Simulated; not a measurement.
# (AlSb)3(GaSb)1 [001] superlattice, started as zinc blende: from the cell to its phonons, part 2 of 2

Wanted: phonon frequencies of (AlSb)3(GaSb)1 [001] superlattice, started as zinc blende and what follows from them.

DFT LDA, scalar-relativistic, plane waves, PAW.

So far. Step 3 (Relaxing to small forces for the phonons): The largest force component left is 0.083 meV/Å and the pressure is 0.000 GPa, within the tolerances set. The cell now holds 28.28 Å³/atom. The relaxed cell has a = 4.310, c = 12.180 Å (conventional setting).

The structure was built from a prototype and need not be the compound's stable phase.

In doubt: the program warns that the response may not be converged on this k-mesh (step 4), which bears on the force constants and all frequencies.

**4. Linear response at the zone centre**

The zone centre is the only wavevector solved here; it holds the modes that light can see, as far as symmetry allows. The response to a homogeneous field gives the Born charges and the dielectric tensor, and its change with displacement the Raman tensors.

Contents of input.yaml:

```yaml
crystal:
  lattice:
    - [3.0472874157, 3.0472874157, 0.0]
    - [-3.0472874157, 3.0472874157, 0.0]
    - [0.0, 0.0, 12.1802152888]
  atoms:
    - { symbol: Al, position: [0.0, 0.0, -0.0012235862] }
    - { symbol: Al, position: [0.5, 0.5, 0.25] }
    - { symbol: Al, position: [0.0, 0.0, 0.5012235862] }
    - { symbol: Ga, position: [0.5, 0.5, 0.75] }
    - { symbol: Sb, position: [0.5, 0.0, 0.1243839077] }
    - { symbol: Sb, position: [0.0, 0.5, 0.3756160923] }
    - { symbol: Sb, position: [0.5, 0.0, 0.6265264666] }
    - { symbol: Sb, position: [0.0, 0.5, 0.8734735334] }
kpoints:
  mp_grid: { grid: [8, 8, 2] }
hamiltonian:
  xc: lda
scf:
  occupations: { method: fixed }
output:
  eigenvalues: true
phonons:
  method: dfpt
  dielectric: true
  rigid_motions: translations
  raman: true
```

On the command line:

```bash
$ dft run input.yaml --threads 8 --pin off --max-ram 14336MiB --backend cpu --events-out ev --progress --plain --runs-dir out
```

Numbers of over 12 decimals in the logs are rounded to 6 here.

Output:

```text
[...]
Crystal: 8 atoms, lattice volume = 226.210 Å³
Basis set: ecut = 420 eV, 4361 PW (Γ), exchange–correlation on 60×60×180 points (8 copies of the dense FFT grid, shifted against one another)
Bands: 50, of which v1, the nominal top of the filled ones, is band 41 counted from 1 (40 counted from 0)
Symmetry: 8 space group operations
k-points: 68 of 128 (irreducible under 1 space group operation, time reversal used)
[...]
SCF iter   1: F=—  HF=-30590.027342 eV  |F-HF|=—  |Δ(HF+E_count)|=         —  Δρ=5.59e-3  dr2=3.23e-2  ethr=1.77e-3  ⟨swp⟩=5.0  Hψ=12622  notcnv=0  defer=356
[...]
SCF iter  10: F=-30590.018685 eV  HF=-30590.018685 eV  |F-HF|=1.09e-11  |Δ(HF+E_count)|=  5.46e-11  Δρ=1.44e-7  dr2=7.68e-11  ethr=1.00e-12  ⟨swp⟩=16.2  Hψ=21724  notcnv=0
SCF 1 converged in 10 iterations: F = -30590.018685 eV  dr2 = 7.68e-11
[...]
DFPT response loops at Γ: preconditioner auto → Resta (q_TF=auto, 2.304 Å⁻¹)  ε∞=8.6 (no band partly filled); β = 1.00, the filter's whole step (`scf.mixing.beta` (0.50) is not read by the response loops at its default; to damp them type it under 1.00, their step now; it binds the ground state too); Broyden in place of MSR1
── the response to a field inside a basis, on 14×14×6 k-points: an SCF that follows is theirs, and a resumed run solves both again ──
Bands: 42, of which v1, the nominal top of the filled ones, is band 41 counted from 1 (40 counted from 0)
k-points: 84
[...]
Eigensolver: Dense (84 Hₖ)
SCF iter   1: F=—  HF=-30589.795369 eV  |F-HF|=—  |Δ(HF+E_count)|=         —  Δρ=3.36e-4  dr2=2.01e-4  ethr=1.00e-1
[...]
SCF iter   8: F=-30589.795321 eV  HF=-30589.795321 eV  |F-HF|=1.46e-11  |Δ(HF+E_count)|=  1.42e-10  Δρ=1.01e-7  dr2=2.43e-11  ethr=1.00e-12
SCF 1 converged in 8 iterations: F = -30589.795321 eV  dr2 = 2.43e-11
[...]
WARN: field response: ε∞ stands inside a basis, on 14×14×6 points; the force constants stand on the 8×8×2 k-mesh, whose period is 7.94 times the interband length at k = (0.0000, 0.0000, 0.0000), direct gap 0.873 eV, under 14: take them and everything formed from them as unconverged, and compare with a denser kpoints.mp_grid
SCF converged after 10 iterations
Free energy (F): -30590.018685 eV
[...]
Internal energy: -30590.018685 eV  (E = F + TS)
E sigma→0 (E₀):  -30590.018685 eV
Fermi energy:    6.548435 eV
[...]
--- Band table (eV; the first three rows and the last of 68) ---
  k-point 0: bands = [... 37 lower, 5.0986, 6.5433, 6.5484, 6.5484, 7.4217, 7.6663, 7.9446, 8.1278, ... 5 higher]
  k-point 1: bands = [... 37 lower, 5.8846, 5.8846, 6.0273, 6.0273, 7.5070, 7.7400, 8.2679, 8.4251, ... 5 higher]
  k-point 2: bands = [... 37 lower, 5.1594, 5.4229, 6.1817, 6.4989, 7.7684, 8.2002, 8.5989, 8.6624, ... 5 higher]
  k-point 67: bands = [... 37 lower, 3.8765, 3.8765, 3.9065, 3.9065, 8.5185, 8.5185, 8.5399, 8.7436, ... 5 higher]
--- Phonons (Γ-DFPT): 10 representative perturbations + reference, on 68 of 128 k-points (Σ response iterations 33) ---
  k mesh reduced under 1 symmetry operation, with k and −k counted as one. Each operation leaves every solved perturbation unchanged. A smaller set is not considered because the run solves the response to a homogeneous field
  ASR residual: 6.831e-5 → 0.000e0 eV/Å²; symmetrization residual: 4.219e-5 eV/Å²
  ASR residual per site (eV/Å²): 8.28e-6 1.86e-5 8.28e-6 6.83e-5 1.39e-5 1.39e-5 2.73e-5 2.73e-5
  Γ frequencies (cm⁻¹): 0.00 0.00 0.00 52.57 52.57 57.50 57.50 60.33 60.33 103.79 110.28 154.55 209.40 209.40 220.29 294.62 294.62 300.30 300.30 314.27 314.27 321.88 336.92 340.32
  ε∞ (high-frequency dielectric tensor):
       13.092374     0.000000    -0.000000
        0.000000    13.092374     0.000000
       -0.000000     0.000000    13.029645
  ε⁰ (static dielectric tensor: ions relaxed, cell fixed):
       14.402514     0.000000     0.000000
        0.000000    14.402514    -0.000000
        0.000000    -0.000000    14.350083
  ε⁰ − ε∞ (ionic part):
        1.310140     0.000000     0.000000
        0.000000     1.310140    -0.000000
        0.000000    -0.000000     1.320438
  softest optical mode at Γ: 52.57 cm⁻¹; the repairs (sum rule, projections) moved no ω² at Γ by more than (3.24 cm⁻¹)²
  Born effective charges Z* (e; rows j = field, columns β = displacement):
    site 0:
         1.74061   -0.07450    0.00000
        -0.07450    1.74061   -0.00000
         0.00000   -0.00000    1.78879
    site 1:
         1.81935    0.00000    0.00000
         0.00000    1.81935   -0.00000
         0.00000    0.00000    1.99500
    site 2:
         1.74061    0.07450    0.00000
         0.07450    1.74061   -0.00000
         0.00000    0.00000    1.78879
    site 3:
         1.89145   -0.00000    0.00000
        -0.00000    1.89145   -0.00000
        -0.00000   -0.00000    1.72867
    site 4:
        -1.86696    0.05059   -0.00000
         0.05059   -1.86696    0.00000
         0.00000    0.00000   -1.97812
    site 5:
        -1.86696   -0.05059    0.00000
        -0.05059   -1.86696    0.00000
         0.00000    0.00000   -1.97812
    site 6:
        -1.72905   -0.03393   -0.00000
        -0.03393   -1.72905    0.00000
        -0.00000   -0.00000   -1.67250
    site 7:
        -1.72905    0.03393    0.00000
         0.03393   -1.72905    0.00000
         0.00000   -0.00000   -1.67250
  Z* charge neutrality: 4.532e-2 e pre-enforcement
  solved inside a basis spanned on kpoints, on 14×14×6 k-points transformed towards the longest dipole: ε∞ is read to err by 9.1e-2, Z* by 2.5e-2 e (field_mesh: kpoints solves on kpoints); Z* is corrected for what the basis lacks
  Raman tensors (in the event stream and the table raman_tensors.tsv): an entry may err by 3.0e0 Å², one of the second-order susceptibility by 2.8e1 pm/V (basis, points and sum rule); their sum over the sites missed zero by 1.186e-2 Å² ahead of its enforcement
  optical modes at Γ without the LO–TO term, one row a degenerate level:
      ω (cm⁻¹)  modes    IR ((D/Å)²/amu)  static Raman (Å⁴/amu)  depolarisation
         52.57      2             0.0292                 3.3437           0.750
         57.50      2             0.0034                20.7642           0.750
         60.33      2             0.0022                12.6382           0.750
        103.79      1             0.0250                 0.2540           0.750
        110.28      1             0.0000                29.5931           0.019
        154.55      1             0.0000                27.6033           0.029
        209.40      2             2.3154               998.2589           0.750
        220.29      1             1.6638               467.9139           0.750
        294.62      2             0.0010                 0.0407           0.750
        300.30      2             0.6160               593.1360           0.750
        314.27      2            20.3527              3309.7085           0.750
        321.88      1            10.7123              1568.6145           0.750
        336.92      1             0.0000                99.4286           0.072
        340.32      1             0.0057                62.1379           0.750
  optical modes at Γ + LO–TO along q̂ = [1.0000, 0.0000, 0.0000]:
      ω (cm⁻¹)  modes    IR ((D/Å)²/amu)  static Raman (Å⁴/amu)  depolarisation
         52.57      1             0.0146                 1.6718           0.750
         52.67      1             0.0120                 0.5343           0.750
         57.50      1             0.0017                10.3821           0.750
         57.51      1             0.0014                11.6886           0.750
         60.33      1             0.0011                 6.3191           0.750
         60.33      1             0.0009                 5.5226           0.750
        103.79      1             0.0250                 0.2540           0.750
        110.28      1             0.0000                29.5931           0.019
        154.55      1             0.0000                27.6033           0.029
        209.40      1             1.1577               499.1295           0.750
        211.13      1             0.8896               722.5753           0.750
        220.29      1             1.6638               467.9139           0.750
        294.62      1             0.0005                 0.0204           0.750
        294.62      1             0.0002                 0.0320           0.750
        300.30      1             0.3080               296.5680           0.750
        300.50      1             0.0896               255.3300           0.750
        314.27      1            10.1763              1654.8542           0.750
        321.88      1            10.7123              1568.6145           0.750
        326.03      1            10.6661              4189.2625           0.750
        336.92      1             0.0000                99.4286           0.072
        340.32      1             0.0057                62.1379           0.750
  optical modes at Γ + LO–TO along q̂ = [0.0000, 1.0000, 0.0000]:
      ω (cm⁻¹)  modes    IR ((D/Å)²/amu)  static Raman (Å⁴/amu)  depolarisation
         52.57      1             0.0146                 1.6718           0.750
         52.67      1             0.0120                 0.5343           0.750
         57.50      1             0.0017                10.3821           0.750
         57.51      1             0.0014                11.6886           0.750
         60.33      1             0.0011                 6.3191           0.750
[...]
optical modes at Γ + LO–TO along q̂ = [0.0000, 0.0000, 1.0000]:
      ω (cm⁻¹)  modes    IR ((D/Å)²/amu)  static Raman (Å⁴/amu)  depolarisation
[...]
60.33      2             0.0022                12.6382           0.750
        103.87      1             0.0201                 1.5376           0.750
        110.28      1             0.0000                29.5931           0.019
        154.55      1             0.0000                27.6033           0.029
        209.40      2             2.3154               998.2589           0.750
        222.67      1             1.2702               742.0961           0.750
        294.62      2             0.0010                 0.0407           0.750
        300.30      2             0.6160               593.1360           0.750
        314.27      2            20.3527              3309.7085           0.750
        333.92      1            11.0692              3930.0756           0.750
        336.92      1             0.0000                99.4286           0.072
        340.33      1             0.0473               122.6742           0.750
```

Wall time 13 min (8 threads of Arm Neoverse V2, shared host); peak memory 4.2 GiB; 1.6 h of CPU time.

Reading the cycles: dr2 is the Hartree energy of the density residual (eV), the measure of convergence; HF is the Harris–Foulkes estimate of the energy, which meets the free energy F at convergence.

Numbers from this step:

```
sum-rule residual before enforcement                    : 6.83e-5 eV/Å²
miss of the charge sum rule                             : 0.04532 e
estimated error of the dielectric tensor                : 0.09094
estimated error of the Born charges                     : 0.02534 e
point group                                             : -42m
highest optical mode at the zone centre (no LO-TO term) : 340.3 cm⁻¹
lowest optical zone-centre mode                         : 52.57 cm⁻¹
mean high-frequency dielectric constant                 : 13.07
largest Born charge (third of the trace)                : -1.904 e
mean static dielectric constant                         : 14.39
top of the zone-centre spectrum with the field          : 340.3 cm⁻¹
```

Without the LO-TO term. Patterns of degenerate modes are one choice out of their space. The modes at Γ (shares of kinetic energy by element, %):

```csv
mode,frequency (cm⁻¹),symmetry,Al %,Ga %,Sb %
1,0.0,acoustic,13,11,76
2,0.0,acoustic,13,11,76
3,0.0,acoustic,13,11,76
4,52.6,E,7,24,69
5,52.6,E,7,24,69
6,57.5,E,18,1,82
7,57.5,E,18,1,82
8,60.3,E,17,4,80
9,60.3,E,17,4,80
10,103.8,B2,5,15,80
11,110.3,A1,10,0,90
12,154.6,A1,0,0,100
13,209.4,E,0,61,39
14,209.4,E,0,61,39
15,220.3,B2,0,74,25
16,294.6,E,82,0,18
17,294.6,E,82,0,18
18,300.3,E,82,0,18
19,300.3,E,82,0,18
20,314.3,E,81,0,18
21,314.3,E,81,0,18
22,321.9,B2,85,0,15
23,336.9,A1,90,0,10
24,340.3,B2,97,0,3
```

Displacements in mode 4 (52.6 cm⁻¹), the largest set to 1:
```
Al1  0.01 -0.10  0.00
Al2  0.62 -0.81  0.00
Al3  0.31 -0.33  0.00
Ga4 -0.76  1.00  0.00
Sb5  0.65 -0.76  0.00
Sb6  0.30 -0.50  0.00
Sb7 -0.80  0.81  0.00
Sb8  0.07  0.15  0.00
```

Displacements in mode 8 (60.3 cm⁻¹), the largest set to 1:
```
Al1 -0.01  0.75  0.00
Al2  0.11 -1.00  0.00
Al3 -0.16  0.77  0.00
Ga4  0.05 -0.43  0.00
Sb5  0.92 -0.21  0.00
Sb6 -0.90  0.00  0.00
Sb7  0.52  0.11  0.00
Sb8 -0.56  0.23  0.00
```

Optical modes at the zone centre, without and with the macroscopic field of the longitudinal modes; each column is sorted by frequency, so a row need not hold one and the same mode. Modes with and without the field, by row:

```csv
rank among optical modes,no field (cm⁻¹),"q along (1, 0, 0) (cm⁻¹)","q along (0, 0, 1) (cm⁻¹)"
1,52.6,52.6,52.6
2,52.6,52.7,52.6
3,57.5,57.5,57.5
4,57.5,57.5,57.5
5,60.3,60.3,60.3
6,60.3,60.3,60.3
7,103.8,103.8,103.9
8,110.3,110.3,110.3
9,154.6,154.6,154.6
10,209.4,209.4,209.4
11,209.4,211.1,209.4
12,220.3,220.3,222.7
13,294.6,294.6,294.6
14,294.6,294.6,294.6
15,300.3,300.3,300.3
16,300.3,300.5,300.3
17,314.3,314.3,314.3
18,314.3,321.9,314.3
19,321.9,326,333.9
20,336.9,336.9,336.9
21,340.3,340.3,340.3
```

Born charge (rows field, columns displacement) (e), principal values of the symmetric part by kind of site:

```csv
atom,atoms with these values,low,middle,high,mean
Al1,2,1.67,1.79,1.82,1.76
Al2,1,1.82,1.82,2.00,1.88
Ga4,1,1.73,1.89,1.89,1.84
Sb5,2,-1.98,-1.92,-1.82,-1.90
Sb7,2,-1.76,-1.70,-1.67,-1.71
```

In full for Ga4:

```
1.89 0.00 0.00
0.00 1.89 0.00
0.00 0.00 1.73
```

High-frequency dielectric tensor:

```
13.09  0.00  0.00
 0.00 13.09  0.00
 0.00  0.00 13.03
```

Static dielectric tensor (ions relaxed, fixed cell):

```
14.40  0.00  0.00
 0.00 14.40  0.00
 0.00  0.00 14.35
```

Transverse modes. Lines of the infrared spectrum (strongest = 100):

```csv
position (cm⁻¹),label,relative intensity
53,E,0.1
58,E,0.0
60,E,0.0
104,B2,0.1
110,A1,0.0
154,A1,0.0
209,E,11
220,B2,8.2
295,E,0.0
300,E,3.0
314,E,100
322,B2,53
337,A1,0.0
340,B2,0.0
```

Activity x (w_L - w)^4 (n + 1)/w, 532 nm, 300 K; the tensors are static ones, while 532 nm light lies above the computed direct gap, where resonance would change the heights; modes without the macroscopic field alone. Lines of the Raman spectrum (strongest = 100):

```csv
position (cm⁻¹),label,relative intensity
53,E,2.2
58,E,12
60,E,6.5
104,B2,0.1
110,A1,5.0
154,A1,2.6
209,E,57
220,B2,25
295,E,0.0
300,E,19
314,E,100
322,B2,46
337,A1,2.7
340,B2,1.7
```

Static second-order susceptibility (pm/V), twice the coefficient d of second-harmonic generation. Second order susceptibility, by row:

```csv
field along,xx,yy,zz,yz,xz,xy
x,0,0,0,319.7,0,0
y,0,0,0,0,319.7,0
z,0,0,0,0,0,319.7
```

Before it was imposed, the acoustic sum rule was missed by 6.8e-5 eV/Å² and the charge sum rule by 0.045 e. The charge miss is large and points to the mesh or the basis. The lowest optical mode is real, 52.6 cm⁻¹.

The log warns of the k mesh: “the force constants stand on the 8×8×2 k-mesh, whose period is 7.94 times the interband length at k = (0.0000, 0.0000, 0.0000), direct gap 0.873 eV, under 14: take them and everything formed from them as unconverged”.

**5. Another isotope, element Ga, natural mass 69.723 amu**

An isotope changes the mass and not the force constants, so no new electronic calculation is needed; the shifts show which modes move this element.

The same force constants with the mass of Ga changed from 69.723 to 70.925 u (phonopy, no LO-TO term). Both lists are sorted by frequency; levels can cross, so a row need not hold one and the same mode. Modes under 3 cm⁻¹ are left out. Isotope shifts, by row:

```csv
q,rank,natural mass (cm⁻¹),changed mass (cm⁻¹)
0 0 0,4,52.57,52.47
0 0 0,5,52.57,52.47
0 0 0,6,57.5,57.5
0 0 0,7,57.5,57.5
0 0 0,8,60.33,60.31
0 0 0,9,60.33,60.31
0 0 0,10,103.8,103.7
0 0 0,11,110.3,110.3
0 0 0,12,154.6,154.6
0 0 0,13,209.4,208.3
0 0 0,14,209.4,208.3
0 0 0,15,220.3,218.9
0 0 0,16,294.6,294.6
0 0 0,17,294.6,294.6
0 0 0,18,300.3,300.3
0 0 0,19,300.3,300.3
0 0 0,20,314.3,314.3
0 0 0,21,314.3,314.3
0 0 0,22,321.9,321.9
0 0 0,23,336.9,336.9
0 0 0,24,340.3,340.3
```

A mode of this element alone would shift by -0.85 %. The highest zone-centre frequency without the field goes from 340.3 to 340.3 cm⁻¹ (+0.0 %). The product of the frequency ratios over all optical modes at Γ is 0.978; the product rule, (m/m′)^(3k/2) (M′/M)^(3/2) with k = 1 such atoms and M the mass of the cell, gives 0.977.

**6. Isotope substitution, element Sb, natural mass 121.76 amu**

The same for Sb, from 121.76 to 122.90 u.

The same force constants with the mass of Sb changed from 121.760 to 122.904 u (phonopy, no LO-TO term). Both lists are sorted by frequency; levels can cross, so a row need not hold one and the same mode. Modes under 3 cm⁻¹ are left out. Isotope shifts, by row:

```csv
q,rank,natural mass (cm⁻¹),changed mass (cm⁻¹)
0 0 0,4,52.57,52.4
0 0 0,5,52.57,52.4
0 0 0,6,57.5,57.28
0 0 0,7,57.5,57.28
0 0 0,8,60.33,60.1
0 0 0,9,60.33,60.1
0 0 0,10,103.8,103.4
0 0 0,11,110.3,109.8
0 0 0,12,154.6,153.8
0 0 0,13,209.4,209
0 0 0,14,209.4,209
0 0 0,15,220.3,220
0 0 0,16,294.6,294.4
0 0 0,17,294.6,294.4
0 0 0,18,300.3,300.1
0 0 0,19,300.3,300.1
0 0 0,20,314.3,314
0 0 0,21,314.3,314
0 0 0,22,321.9,321.7
0 0 0,23,336.9,336.8
0 0 0,24,340.3,340.3
```

A mode of this element alone would shift by -0.47 %. The highest zone-centre frequency without the field goes from 340.3 to 340.3 cm⁻¹ (-0.0 %). The product of the frequency ratios over all optical modes at Γ is 0.955; the product rule, (m/m′)^(3k/2) (M′/M)^(3/2) with k = 4 such atoms and M the mass of the cell, gives 0.956.

**7. Outcome**

| Item | Value |
| --- | --- |
| space group after relaxation (within 0.01 Å) | P-4m2 |
| volume per atom | 28.3 Å³ |
| gap on the k-mesh | 0.808 eV |
| highest optical mode at the zone centre (no LO-TO term) | 340 cm⁻¹ |
| top of the zone-centre spectrum with the field | 340 cm⁻¹ |
| lowest optical zone-centre mode | 52.6 cm⁻¹ |
| mean high-frequency dielectric constant | 13.1 |
| mean static dielectric constant | 14.4 |
| largest Born charge (third of the trace) | -1.90 e |
| imaginary modes at Γ (the only wavevector solved) | none |

In words: The structure is stable against zone-centre distortions, since no mode there is imaginary; other wavevectors were not solved, so zone-boundary instabilities are untested. Without the field, the optical modes at Γ span 53 to 340 cm⁻¹. No dispersion was computed. The highest mode in this list at Γ, 340.3 cm⁻¹, is mostly motion of Al (97 % of the kinetic energy). The macroscopic field leaves the top of the zone-centre spectrum where it is. Lattice motion raises the mean dielectric constant from 13.07 to 14.39. The strongest infrared line is at 314 cm⁻¹. Averaged over orientations, the strongest Raman line at 532 nm and 300 K is at 314 cm⁻¹. The tensors are the static, non-resonant ones, while 532 nm light (2.33 eV) lies above the computed gap. With the field response the log warns that the k mesh is coarse for the force constants too, so the frequencies may not be converged. Spin-orbit coupling is left out, which can matter for the heavy elements here. The starting cell was built on a prototype and not taken from a measurement, so the phase need not exist. These are harmonic frequencies at zero temperature: anharmonic shifts, linewidths and thermal expansion are left out.

[Logs are printed without paths, hosts, clocks, repeated set-up lines and the standing remarks that a program may print on its own settings, such as how far it seeks lower states.]

[Hosts, paths, dates, database ids (printed as entryN), source tags and the programs' standing remarks are cut or masked in the printed files.]
